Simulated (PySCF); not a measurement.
Gas-phase reaction: 3 SiOCl₂ + 4 H₂O = SiH₂Cl + 5 Cl + Si₂O(OH)₆

Method: PySCF energies (xtb for GFN2) plus ideal-gas RRHO corrections (1 bar). † marks an energy on the PBE0/def2-TZVP geometry and frequencies; other levels use their own. MP2 freezes the core. 6-31G* has spherical d functions here. Open shells (unrestricted): SiH₂Cl (multiplicity 2), Cl (multiplicity 2, electronic degeneracy 6); the rest are closed-shell singlets. GFN2 has no spin-polarisation term. Spin-orbit splitting is ignored; it lowers the true energy and changes the entropy of Cl. B3LYP is the form with VWN-RPA correlation. No R ln 2 is added for the mirror-image form of Si₂O(OH)₆. SiOCl₂, SiH₂Cl, Si₂O(OH)₆: computed as isolated molecules; such fragments, hydroxides, amides, oligomers or adducts are transient or little studied in the gas. MP2 isn't extrapolated to the basis-set limit; its ΔH°(298 K) is 417.0 kJ in def2-SVP and 564.1 kJ in def2-TZVPP. The harmonic model lacks anharmonicity and excited electronic states, which grow with temperature; levels with a mode under 35 cm⁻¹ are left out. Internal rotation in Si₂O(OH)₆ is treated as a harmonic vibration of one conformer, which makes the entropy rough.

ΔH° and ΔS° at 298 K: B3LYP/def2-TZVP† 470 kJ, -104 J/K; GFN2-xTB 751 kJ, -98 J/K; HF/6-31G* -139 kJ, -103 J/K; M06-2X/def2-TZVP† 415 kJ, -104 J/K; MP2/def2-SVP† 417 kJ, -104 J/K.

### Question
With the heat capacities included, give log10 K (1 bar) at 500, 800, 1000, 1400, 2000 K from B3LYP/def2-TZVP†, GFN2-xTB, HF/6-31G*, M06-2X/def2-TZVP†, MP2/def2-SVP†.

### Answer
```json
[
 {"T (K)": "500", "B3LYP/def2-TZVP†": "-54.4", "GFN2-xTB": "-83.4", "HF/6-31G*": "9.3", "M06-2X/def2-TZVP†": "-48.6", "MP2/def2-SVP†": "-48.8"},
 {"T (K)": "800", "B3LYP/def2-TZVP†": "-35.4", "GFN2-xTB": "-53.3", "HF/6-31G*": "4.4", "M06-2X/def2-TZVP†": "-31.8", "MP2/def2-SVP†": "-31.9"},
 {"T (K)": "1000", "B3LYP/def2-TZVP†": "-28.8", "GFN2-xTB": "-43.0", "HF/6-31G*": "3.0", "M06-2X/def2-TZVP†": "-25.9", "MP2/def2-SVP†": "-26.0"},
 {"T (K)": "1400", "B3LYP/def2-TZVP†": "-21.0", "GFN2-xTB": "-31.0", "HF/6-31G*": "1.7", "M06-2X/def2-TZVP†": "-19.0", "MP2/def2-SVP†": "-19.1"},
 {"T (K)": "2000", "B3LYP/def2-TZVP†": "-14.8", "GFN2-xTB": "-21.6", "HF/6-31G*": "1.1", "M06-2X/def2-TZVP†": "-13.4", "MP2/def2-SVP†": "-13.4"}
]
```
